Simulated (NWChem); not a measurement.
```tsv
	SMILES	formula	geometry optimised at
A	N#C/N=C\[SiH2]N	C2H5N3Si	B3LYP/6-31G* (spherical d)
B	N1=C[Si@@H](N=C1)N	C2H5N3Si	B3LYP/6-31G* (spherical d)
C	C(/C#N)=N\[SiH2]N	C2H5N3Si	B3LYP/6-31G* (spherical d)
D	[Si@H](O)(Cl)CC#N	C2H4ClNOSi	B3LYP/6-31G* (spherical d)
```

Rank by solvation free energy in water, lowest first, as NWChem gives it at B3LYP/6-31G* with SMD on gas-phase geometries. Flexible species stand in one conformer each, which need not be the lowest.

D (-8.4 kcal/mol), B (-6.3 kcal/mol), C (-4.4 kcal/mol), A (-2.8 kcal/mol)
